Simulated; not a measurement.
**Se on Rh(111): change of the work function**

Aim: the work function of Rh(111) at several coverages of Se (fcc site), and the dipole that each adsorbate carries.

Program: an electronic-structure code. Level of theory: plane-wave DFT, PBE, built-in PAW. Results are calculated unless marked as measured.

Report form: the programs' logs are mostly left out.

## 1. Starting point

The cell holds 4 atoms: 4 Rh. Its edges and angles: a = 2.687 Å, b = 2.687 Å, c = 24.582 Å, α = 90.0°, β = 90.0°, γ = 60.0°. Vacuum lies along c.

## 2. The clean slab

The bare slab comes first, as the zero from which every change is counted. The two lowest layers are held at bulk places and the upper ones relax. The dipole correction removes the false field that a one-sided slab makes across the periodic vacuum, so each face gets a flat vacuum level of its own.

input.yaml

```yaml
crystal:
  lattice:
    - [2.6870057685, 0.0, 0.0]
    - [1.3435028843, 2.3270152556, 0.0]
    - [0.0, 0.0, 24.5817930688]
  atoms:
    - { symbol: Rh, position: [0.0, 0.0, 0.3661246344] }
    - { symbol: Rh, position: [0.3333333333, 0.3333333333, 0.4553748781] }
    - { symbol: Rh, position: [0.6666666667, 0.6666666667, 0.5446251219] }
    - { symbol: Rh, position: [0.0, 0.0, 0.6338753656] }
kpoints:
  mp_grid: { grid: [12, 12, 1] }
hamiltonian:
  xc: pbe
scf:
  occupations: { method: fermi_dirac, width: 0.1 }
  convergence: { dr2_threshold: 1.0e-08 }
efield:
  axis: 3
  dipole_correction: true
  ramp_position: 0.97
  ramp_width: 0.06
relax:
  f_tol: 0.02
  max_steps: 60
  constraints: [{ sites: [0, 1] }]
output:
  write_potential: true
  write_density: true
  volumetric_format: npy
```

Launch:

```console
> dft run input.yaml --threads 4 --pin off --max-ram 6144MiB --backend cpu --events-out ev --progress --plain --runs-dir out
```

Wall time 10 s (4 threads of Arm Neoverse V1, shared host); peak memory 0.46 GiB.

Step by step:

| step | energy less that of the first step (eV) | largest force component (eV/Å) |
| --- | --- | --- |
| 1 | 0.0000 | 0.0350 |
| 2 | -0.0001 | 0.0224 |
| 3 | -0.0001 | 0.0004 |

Forces are held to the 6 operations that the run works with; a distortion that breaks them can't arise in this run.

Final coordinates:

```cif
data_structure
_symmetry_space_group_name_H-M 'P 1'
_symmetry_Int_Tables_number 1
_cell_length_a 2.6870
_cell_length_b 2.6870
_cell_length_c 24.5818
_cell_angle_alpha 90.000
_cell_angle_beta 90.000
_cell_angle_gamma 60.000
_cell_volume 153.70
loop_
_atom_site_label
_atom_site_type_symbol
_atom_site_fract_x
_atom_site_fract_y
_atom_site_fract_z
_atom_site_occupancy
Rh1 Rh 0.00000 0.00000 0.36612 1
Rh2 Rh 0.33333 0.33333 0.45537 1
Rh3 Rh 0.66667 0.66667 0.54447 1
Rh4 Rh 0.00000 0.00000 0.63355 1
```

Numbers from this step:

| Property | Result |
| --- | --- |
| energy at zero smearing | -25609.9437 eV |
| work function, upper face | 5.167 eV |
| dipole along the normal | 6.10e-5 e·Å |

Running mean over 2.194 Å of the planar mean; the ramp of the sawtooth is left out. Electron's electrostatic potential energy less the Fermi level against z:

z (Å), electron's electrostatic potential energy less the Fermi level (eV) and a bar from the least value:
```
      3.5        5.2 ##############################
      4.0        5.2 ##############################
      4.5        5.2 ##############################
      5.0        5.2 ##############################
      5.5        5.2 ##############################
      6.0        5.1 ##############################
      6.5        4.9 ##############################
      7.0        4.2 ############################
      7.5        1.0 #######################
      8.0       -5.6 #############
      8.5      -11.0 ####
      9.0      -12.7 #
      9.5      -13.0 #
     10.0      -13.1 
     10.5      -13.1 
     11.0      -13.2 
     11.5      -13.3 
     12.0      -13.3 
     12.5      -13.3 
     13.0      -13.3 
     13.5      -13.2 
     14.0      -13.2 
     14.5      -13.1 
     15.0      -13.0 
     15.5      -12.8 #
     16.0      -11.5 ###
     16.5       -6.6 ###########
     17.0        0.1 ######################
     17.5        3.9 ############################
     18.0        4.8 #############################
     18.5        5.1 ##############################
     19.0        5.1 ##############################
     19.5        5.2 ##############################
     20.0        5.2 ##############################
     20.5        5.2 ##############################
     21.0        5.2 ##############################
     21.5        5.2 ##############################
```

The relaxation took 3 steps and lowered the energy by 1.3e-4 eV; the largest force on the free atoms ends at 4.0e-4 eV/Å.

The work function of the upper face is 5.17 eV.

## 3. Adsorbate added, k-mesh 6×6×1, coverage 0.25 ML

System of this step: Se/Rh(111). The cell holds 17 atoms: 16 Rh and 1 Se. Cell: a = 5.374 Å, b = 5.374 Å, c = 26.782 Å, α = 90.0°, β = 90.0°, γ = 60.0°. Vacuum lies along c.

The clean slab as it ended is repeated in the plane and the adsorbate is set on one face; the cell's size fixes the coverage, and the k-mesh shrinks with it to keep the sampling density about even. Adsorbate and upper layers relax, since the dipole depends on the height.

input.yaml

```yaml
crystal:
  lattice:
    - [5.374011537, -1.0e-10, 0.0]
    - [2.6870057685, 4.6540305112, 0.0]
    - [0.0, 0.0, 26.7819262511]
  atoms:
    - { symbol: Rh, position: [0.0, 0.0, 0.3360475238] }
    - { symbol: Rh, position: [0.1666666667, 0.1666666667, 0.4179658669] }
    - { symbol: Rh, position: [0.3333333333, 0.3333333333, 0.4997432943] }
    - { symbol: Rh, position: [0.0, 0.0, 0.581504494] }
    - { symbol: Rh, position: [0.0, 0.5, 0.3360475238] }
    - { symbol: Rh, position: [0.1666666667, 0.6666666667, 0.4179658669] }
    - { symbol: Rh, position: [0.3333333333, 0.8333333333, 0.4997432943] }
    - { symbol: Rh, position: [0.0, 0.5, 0.581504494] }
    - { symbol: Rh, position: [0.5, 0.0, 0.3360475238] }
    - { symbol: Rh, position: [0.6666666667, 0.1666666667, 0.4179658669] }
    - { symbol: Rh, position: [0.8333333333, 0.3333333333, 0.4997432943] }
    - { symbol: Rh, position: [0.5, 0.0, 0.581504494] }
    - { symbol: Rh, position: [0.5, 0.5, 0.3360475238] }
    - { symbol: Rh, position: [0.6666666667, 0.6666666667, 0.4179658669] }
    - { symbol: Rh, position: [0.8333333333, 0.8333333333, 0.4997432943] }
    - { symbol: Rh, position: [0.5, 0.5, 0.581504494] }
    - { symbol: Se, position: [0.1666666667, 0.1666666667, 0.6639524762] }
kpoints:
  mp_grid: { grid: [6, 6, 1] }
hamiltonian:
  xc: pbe
scf:
  occupations: { method: fermi_dirac, width: 0.1 }
  convergence: { dr2_threshold: 1.0e-08 }
efield:
  axis: 3
  dipole_correction: true
  ramp_position: 0.97
  ramp_width: 0.06
relax:
  f_tol: 0.02
  max_steps: 60
  constraints: [{ sites: [0, 1, 4, 5, 8, 9, 12, 13] }]
output:
  dos: { projected: true, e_range: [-8, 4] }
  write_potential: true
  write_density: true
  volumetric_format: npy
  elf: true
```

The job ended after 2.4 min (4 threads; peak memory 2.8 GiB).

Step by step:

| step | energy less that of the first step (eV) | largest force component (eV/Å) |
| --- | --- | --- |
| 1 | 0.0000 | 2.9849 |
| 2 | -0.5601 | 1.4870 |
| 3 | -0.6643 | 0.5800 |
| 4 | -0.6773 | 0.0368 |
| 5 | -0.6777 | 0.0126 |

The run keeps the 6 symmetry operations that it works with, so distortions that break them were not tested.

The atoms that moved most (Å):

| atom | dx | dy | dz | length |
| --- | --- | --- | --- | --- |
| Se17 | 0.000 | 0.000 | -0.340 | 0.340 |
| Rh4 | -0.025 | -0.015 | 0.047 | 0.055 |
| Rh12 | 0.025 | -0.015 | 0.047 | 0.055 |
| Rh8 | 0.000 | 0.029 | 0.047 | 0.055 |
| Rh16 | 0.000 | 0.000 | 0.017 | 0.017 |
| Rh7 | 0.000 | -0.001 | 0.011 | 0.011 |
| Rh3 | 0.001 | 0.001 | 0.011 | 0.011 |
| Rh11 | -0.001 | 0.001 | 0.011 | 0.011 |

The relaxed structure:

```cif
data_structure
_symmetry_space_group_name_H-M 'P 1'
_symmetry_Int_Tables_number 1
_cell_length_a 5.3740
_cell_length_b 5.3740
_cell_length_c 26.7819
_cell_angle_alpha 90.000
_cell_angle_beta 90.000
_cell_angle_gamma 60.000
_cell_volume 669.84
loop_
_atom_site_label
_atom_site_type_symbol
_atom_site_fract_x
_atom_site_fract_y
_atom_site_fract_z
_atom_site_occupancy
Rh1 Rh 0.00000 0.00000 0.33605 1
Rh2 Rh 0.16667 0.16667 0.41797 1
Rh3 Rh 0.33348 0.33348 0.50016 1
Rh4 Rh 0.99687 0.99687 0.58326 1
Rh5 Rh 0.00000 0.50000 0.33605 1
Rh6 Rh 0.16667 0.66667 0.41797 1
Rh7 Rh 0.33348 0.83303 0.50016 1
Rh8 Rh 0.99687 0.50626 0.58326 1
Rh9 Rh 0.50000 0.00000 0.33605 1
Rh10 Rh 0.66667 0.16667 0.41797 1
Rh11 Rh 0.83303 0.33348 0.50016 1
Rh12 Rh 0.50626 0.99687 0.58326 1
Rh13 Rh 0.50000 0.50000 0.33605 1
Rh14 Rh 0.66667 0.66667 0.41797 1
Rh15 Rh 0.83333 0.83333 0.50006 1
Rh16 Rh 0.50000 0.50000 0.58213 1
Se17 Se 0.16667 0.16667 0.65127 1
```

This step gave:

```
energy at zero smearing        : -107911.0742 eV
work function, upper face      : 4.852 eV
work function, lower face      : 5.164 eV
dipole along the normal        : 0.04316 e·Å
step between the vacuum levels : -0.3123 eV
```

Running mean over 2.194 Å of the planar mean; the ramp of the sawtooth is left out. Table of electron's electrostatic potential energy less the Fermi level by z:

z (Å), electron's electrostatic potential energy less the Fermi level (eV) and a bar from the least value:
```
      3.5        5.2 ##############################
      4.0        5.2 ##############################
      4.5        5.2 ##############################
      5.0        5.2 ##############################
      5.5        5.1 ##############################
      6.0        5.1 ##############################
      6.5        4.9 ##############################
      7.0        4.2 ############################
      7.5        1.0 #######################
      8.0       -5.6 ############
      8.5      -11.0 ####
      9.0      -12.7 #
      9.5      -13.0 
     10.0      -13.1 
     10.5      -13.1 
     11.0      -13.2 
     11.5      -13.2 
     12.0      -13.2 
     12.5      -13.1 
     13.0      -13.2 
     13.5      -13.2 
     14.0      -13.0 
     14.5      -12.8 #
     15.0      -12.9 #
     15.5      -13.0 
     16.0      -12.5 #
     16.5       -8.7 #######
     17.0       -2.6 #################
     17.5        1.2 #######################
     18.0        2.5 ##########################
     18.5        3.4 ###########################
     19.0        4.2 ############################
     19.5        4.7 #############################
     20.0        4.8 #############################
     20.5        4.8 #############################
     21.0        4.9 #############################
     21.5        4.9 #############################
     22.0        4.9 #############################
     22.5        4.9 #############################
     23.0        4.9 #############################
     23.5        4.9 #############################
```

The density of states has structure finer than the step of the table below, so its rows give means over 0.25 eV, whole bins alone (the curve runs from -8 to 1.98 eV). Peaks (eV: height): -5.320: 49.6, -3.910: 45.7, -2.740: 49.5, -2.560: 54.5, -2.350: 47.2, -1.590: 62.8, 0.090: 57.4.

The density of states by energy, zero at the Fermi level; means over each step:

energy (eV), density of states (states/eV a cell) and a bar:
```
    -7.75        0.0 
    -7.50        0.0 
    -7.25        0.8 #
    -7.00        0.9 #
    -6.75        1.0 #
    -6.50        1.1 #
    -6.25        1.8 #
    -6.00        5.0 ####
    -5.75       11.4 #########
    -5.50       21.7 ##################
    -5.25       29.0 ########################
    -5.00       28.5 #######################
    -4.75       22.7 ###################
    -4.50       28.2 #######################
    -4.25       20.8 #################
    -4.00       19.1 ################
    -3.75       23.4 ###################
    -3.50       20.1 #################
    -3.25       22.2 ##################
    -3.00       27.9 #######################
    -2.75       33.2 ###########################
    -2.50       36.5 ##############################
    -2.25       28.3 #######################
    -2.00       23.6 ###################
    -1.75       19.3 ################
    -1.50       28.9 ########################
    -1.25       20.6 #################
    -1.00       25.8 #####################
    -0.75       26.1 #####################
    -0.50       25.3 #####################
    -0.25       23.0 ###################
     0.00       30.8 #########################
     0.25       28.9 ########################
     0.50       28.7 ########################
     0.75       20.7 #################
     1.00        8.7 #######
     1.25        3.5 ###
     1.50        6.6 #####
     1.75        3.6 ###
```

Projected DOS per atom over height of the atomic layer and energy from the Fermi level. Layers: Rh4 Rh4 Rh4 Rh4 Se from below.

Ten even steps from '0' (0.00 states/eV) to '9' (2.38 states/eV), each cell a mean:
```
11001
00111
33344
78851
75562
75571
84571
75562
74462
96773
88771
56663
45655
44453
66564
49853
27732
01211
00000
00000
00000
00000
```
Columns: height of the atomic layer (Å) from 9 to 17.4 (not evenly spaced); rows upwards: energy from the Fermi level (eV) from -7.96 to 1.95.

Valence density in the ca plane at fractional y = 0.167, with atoms of Rh and Se within 0.2 Å of it. It is the smooth field of the valence electrons, not physical close to the nuclei.

Ten steps, logarithmic in the rise over the least value, from '0' (0 e/Å³) to '9' (29 e/Å³), each cell a mean:
```
34421111111124431123431111100000000000000000
24321112211124431123431100000000000000000000
22221135431122221112221000000000000000000000
11111357752111111111110000000000000000000000
11111368863111111111110000000000000000000000
11111257752111111111110000000000000000000000
23321134431122221123321000000000000000000000
34421112211124431123431100000000000000000000
24321112211124421123321111100000000000000000
22221135432122221112222234310000000000000000
11111257752111111111112478521000000000000000
11111368863111110011112599731000000000000000
11111257752111111111112477521000000000000000
23321134431122221122222233210000000000000000
```
Columns run along c (16.0 Å, from fractional 0.32 to 0.92 of the cell), rows up along a (5.4 Å). Atoms in or near the plane, at fractional coordinates: Rh at (0.42, 0.17), Rh at (0.42, 0.67), Se at (0.65, 0.17).

Electrostatic potential energy in the ca plane at fractional y = 0.167, with atoms of Rh and Se within 0.2 Å of it. With pseudopotentials it is smooth inside the atoms' cores, unlike the true potential.

Ten even steps from '0' (-52 eV) to '9' (9 eV), each cell a mean:
```
64478998899874468875468988999999999999999999
74578988889874468875468999999999999999999999
87789853368987789987789999999999999999999999
99999610017998899999899999999999999999999999
99998600006999999999999999999999999999999999
98899710027998899998899999999999999999999999
86689864468987789987679999999999999999999999
64478988889874468875468999999999999999999999
74578988889874468875578888899999999999999999
87789853368987789987788766689999999999999999
99999610017998899999887577679999999999999999
99998500006999999999987678669999999999999999
98899710027998899998887567679999999999999999
86689864468987789987778766789999999999999999
```
Columns run along c (16.0 Å, from fractional 0.32 to 0.92 of the cell; values clipped at the 3rd and 97th percentile), rows up along a (5.4 Å). Atoms in or near the plane, at fractional coordinates: Rh at (0.42, 0.17), Rh at (0.42, 0.67), Se at (0.65, 0.17).

(Part 1 of 2 ends here.)

[Logs are printed without paths, hosts, clocks, repeated set-up lines and the standing remarks that a program may print on its own settings, such as how far it seeks lower states.]

[Hosts, paths, dates, database ids (printed as entryN), source tags and the programs' standing remarks are cut or masked in the printed files.]

[Maps of the electrostatic potential energy from the program leave out the sawtooth potential of an applied field or a dipole correction, so their vacuum need not be flat; planar profiles and work functions include it.]

[The density of states shown here was stored with 400 of the rows of the run's finer table, so its peaks can read low, often by over a quarter, or be missed, and its means over a window can be off by a tenth or more.]
